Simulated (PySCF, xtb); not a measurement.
FH2SbTe2, SMILES [Sb]([TeH])([TeH])[F].

xtb 6.7.1 with GFN2-xTB at its own geometry gives an orbital gap of 3.60 eV and a dipole moment of 3.84 D.

Geometry: B3LYP-D3(BJ)/def2-SVP. The def2 effective core potentials stand for the cores of Sb, Te; spin–orbit coupling is left out.

**Question.** What does PBE/def2-TZVP (PySCF) give? (An estimate is asked for; the answer gives what the named calculation found.)

**Answer.** gap 3.00 eV (levels -5.66 and -2.66 eV), dipole 2.21 D.
